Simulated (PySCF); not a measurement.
Gas-phase reaction: 2 InI + 2 H ⇌ 2 InH + I₂

Computed with PySCF (xtb for GFN2) and rigid-rotor harmonic-oscillator thermochemistry at 1 bar. † marks an energy on the PBE0/def2-TZVP geometry and frequencies; other levels use their own. Open shells (unrestricted): H (multiplicity 2); the rest are closed-shell singlets. GFN2 has no spin-polarisation term. I, In: scalar-relativistic def2 core potential, no spin-orbit coupling. InH: computed as isolated molecules; such fragments, hydroxides, amides, oligomers or adducts are transient or little studied in the gas. The harmonic model lacks anharmonicity and excited electronic states, which grow with temperature; levels with a mode under 35 cm⁻¹ are left out.

ΔH° and ΔS° at 298 K: BLYP/def2-TZVP† -14 kJ, -89 J/K; GFN2-xTB -88 kJ, -86 J/K; HF/def2-TZVP† 105 kJ, -89 J/K; M06-2X/def2-TZVP† 30 kJ, -89 J/K; PBE0/def2-QZVP† 13 kJ, -89 J/K.

Question: With the heat capacities included, give log10 K (1 bar) at 500, 600, 800, 1000, 1600 K from BLYP/def2-TZVP†, GFN2-xTB, HF/def2-TZVP†, M06-2X/def2-TZVP†, PBE0/def2-QZVP†.

Answer: 
| T (K) | BLYP/def2-TZVP† | GFN2-xTB | HF/def2-TZVP† | M06-2X/def2-TZVP† | PBE0/def2-QZVP† |
|---|---|---|---|---|---|
| 500 | -3.3 | 4.6 | -15.7 | -7.9 | -6.1 |
| 600 | -3.6 | 3.0 | -13.9 | -7.4 | -6.0 |
| 800 | -4.1 | 1.0 | -11.8 | -6.9 | -5.8 |
| 1000 | -4.4 | -0.3 | -10.6 | -6.7 | -5.8 |
| 1600 | -4.9 | -2.2 | -8.7 | -6.3 | -5.8 |
